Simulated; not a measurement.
The program is run on Sc3CuC (P1, 5 atoms in the cell), and the run fails. The aim is a self-consistent single point with DFT, revPBE, plane waves, default PAW files made with PBE.

Cell that was meant: a = 4.5499 Å, b = 4.5499 Å, c = 4.5499 Å, α = 90.00°, β = 90.00°, γ = 90.00°.

Part of the input:

Input for the program:
```yaml
    - [0.000000, 4.549860, 0.000000]
    - [0.000000, 0.000000, 4.549860]
  atoms:
    - { symbol: Cu, position_ang: [-0.002707, 0.008658, -0.011015] }
    - { symbol: C, position_ang: [0.493319, 0.498974, 0.514002] }
    - { symbol: Sc, position_ang: [0.011029, 0.495489, 0.506440] }
    - { symbol: Sc, position_ang: [0.492040, 0.494593, -0.002152] }
    - { symbol: Sc, position_ang: [0.506318, 0.002284, 0.492727] }
kpoints:
  mp_grid: { grid: [7, 7, 7] }
hamiltonian:
```

The program printed (abridged):

```
SCF iter   1: F=—  HF=-37814.731775 eV  |F-HF|=—  |Δ(HF+E_count)|=         —  Δρ=7.19e0  dr2=3.87e4  ethr=1.77e-3  ⟨swp⟩=93.0  Hψ=331962  notcnv=185  defer=2110
all-band conjugate gradients solve this SCF's bands
preconditioner: auto → Resta (q_TF=auto, 2.502 Å⁻¹)
   [... lines left out ...]
SCF iter  13: F=—  HF=-9211.108298 eV  |F-HF|=—  |Δ(HF+E_count)|=   4.79e-5  S|Δr|=    0.00e0  Δρ=5.53e-5  dr2=2.06e-6  ethr=5.19e-7  ⟨swp⟩=3.0  Hψ=11454  notcnv=0  defer=173
SCF iter  14: F=—  HF=-9211.109635 eV  |F-HF|=—  |Δ(HF+E_count)|=   1.34e-3  S|Δr|=    0.00e0  Δρ=2.74e-5  dr2=6.84e-7  ethr=3.68e-9  ⟨swp⟩=4.9  Hψ=19314  notcnv=0  defer=172
SCF iter  15: F=-9211.109635 eV  HF=-9211.109635 eV  |F-HF|=2.26e-8  |Δ(HF+E_count)|=   5.37e-8  S|Δr|=    0.00e0  Δρ=7.64e-6  dr2=4.06e-8  ethr=1.79e-10  ⟨swp⟩=27.6  Hψ=76488  notcnv=0
Error: refused after 15 iterations: one_centre_occupation = 4.69e0 (threshold 2.00e0); read on the Cu atom at site 0 (counted from 0), in its partial waves of l = 1. The loop had accepted its state. The figure is how many electrons the atom's PAW partial-wave expansion lays in one spin orbital inside its sphere. Of a state that the partial waves describe, at an atom whose sphere does not reach far into another's, it is at most what a level can hold: about one, and more with the corrected tetrahedra; the threshold leaves room over one. Most likely the run has filled a ghost state, a level that the dataset's projectors bind and the atom lacks (a dataset that is sound under one [...]
```

Task: What is wrong, and how is it fixed?

Result: The fault is this: fractional positions typed under position_ang. The same three numbers mean different points as fractional and as Cartesian coordinates. To fix it, make label and numbers agree, by changing either. The run ended without a result after 15 iterations.

An input that runs soundly differs in these lines (not the only fix; some lines may just follow from the change or write a value another way):
```diff
-    - { symbol: Cu, position_ang: [-0.002707, 0.008658, -0.011015] }
-    - { symbol: C, position_ang: [0.493319, 0.498974, 0.514002] }
-    - { symbol: Sc, position_ang: [0.011029, 0.495489, 0.506440] }
-    - { symbol: Sc, position_ang: [0.492040, 0.494593, -0.002152] }
-    - { symbol: Sc, position_ang: [0.506318, 0.002284, 0.492727] }
+    - { symbol: Cu, position: [-0.002708, 0.008659, -0.011014] }
+    - { symbol: C, position: [0.493320, 0.498976, 0.514000] }
+    - { symbol: Sc, position: [0.011028, 0.495487, 0.506439] }
+    - { symbol: Sc, position: [0.492042, 0.494593, -0.002151] }
+    - { symbol: Sc, position: [0.506318, 0.002286, 0.492725] }
```

With that input, the run converged in 8 iterations: free energy E − TS (on the zero of these files) -13298.9187 eV; Fermi level (on the code's own zero) 9.91 eV; pressure -2.09 GPa; largest force (vector length) 0.559 eV/Å (DFT, revPBE, plane waves, default PAW files made with PBE).

On the sound input: the starting cell was generated: these elements placed on a structure prototype, without a prior relaxation; it need not be a known phase or ordering of this composition. Its atoms were displaced at random. Spin polarisation is off. The program's pressure includes its estimate of the finite-basis (Pulay) stress.
